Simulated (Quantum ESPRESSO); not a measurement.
CsSc(WO4)2, space group P-3m1 (No. 164):

```xyz
12
Lattice="5.9272 0.0000 0.0000 -2.9636 5.1331 0.0000 0.0000 0.0000 8.1058" Properties=species:S:1:pos:R:3 pbc="T T T"
Cs     0.0000     0.0000     0.0000
Sc     0.0000     0.0000     4.0529
W      0.0000     3.4221     2.2182
W      2.9636     1.7110     5.8876
O     -1.5037     4.2902     2.7838
O      4.4673     0.8429     5.3220
O      0.0000     1.6858     2.7838
O      2.9636     3.4473     5.3220
O      1.5037     4.2902     2.7838
O      1.4600     0.8429     5.3220
O      0.0000     3.4221     0.4386
O      2.9636     1.7110     7.6672
```
Geometry: a computed entry of the Materials Project; it was not checked against measured cells. It is CsSc(WO4)2 in P-3m1; whether this form has been observed was not checked. Stability against distortions was not tested. Forces on the atoms reach 1.26 eV/Å at this level. The run has no spin polarisation.

```csv
site,Wyckoff letter,site symmetry
Cs,a,-3m
Sc,b,-3m
W,d,3m
O1,i,m
O2,d,3m
```

Cores are frozen. Against all-electron runs on small test molecules, this scheme's |Vzz| missed by −11 % on Sc, −2 to +6 % on O. Cs, W had no test against all-electron runs. Spin–orbit coupling is left out, a limit on Cs, W.

### Question
Where does symmetry force the field gradient to vanish or to be axial, and what does the PAW reconstruction of the field gradient on a scalar-relativistic PBE ground state (a modified build of Quantum ESPRESSO, JTH datasets) give?

### Answer
| site | by symmetry | Vzz (a.u.) | η_Q |
|---|---|---|---|
| Cs | axial, η = 0 (an axis of order 3 or more) | -0.480 | 0.00 |
| Sc | axial, η = 0 (an axis of order 3 or more) | -0.102 | 0.00 |
| W | axial, η = 0 (an axis of order 3 or more) | 0.646 | 0.00 |
| O1 | η is free | 0.297 | 0.38 |
| O2 | axial, η = 0 (an axis of order 3 or more) | 0.049 | 0.00 |
